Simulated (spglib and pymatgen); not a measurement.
# V$_{2}$CuO$_{6}$: a form to analyse

Space group C2/m (No. 12); a = 9.190 Å, b = 3.518 Å, c = 6.435 Å, α = γ = 90.00°, β = 110.63°

| atom | site | symmetry | x | y | z |
|---|---|---|---|---|---|
| V | 4i | m | 0.1926 | 0.0000 | 0.1578 |
| Cu | 2c | 2/m | 0.5000 | 0.5000 | 0.5000 |
| O | 4i | m | 0.0291 | 0.0000 | 0.2254 |
| O | 4i | m | 0.3446 | 0.0000 | 0.3952 |
| O | 4i | m | 0.1939 | 0.5000 | 0.0689 |

Problem. Treat the ions as point charges V +5, Cu +2, O -2: what are the Madelung potentials and the lattice sum per formula unit?

Solution. Ewald energy -459.33 eV per V2CuO6 (-44319 kJ/mol). Potentials: V (4i) -52.89 V, Cu (2c) -29.78 V, O (4i at 0.029, 0.000, 0.225) 25.84 V, O (4i at 0.345, 0.000, 0.395) 23.64 V, O (4i at 0.194, 0.500, 0.069) 33.08 V (zero of potential: the cell average). This is the point-charge term alone, without repulsion, polarisation or covalency.

The structure is the DFT-relaxed one (GGA, GGA+U or r2SCAN) of Materials Project entry mp-540757. (spglib and pymatgen; tolerance 0.01 Å.)
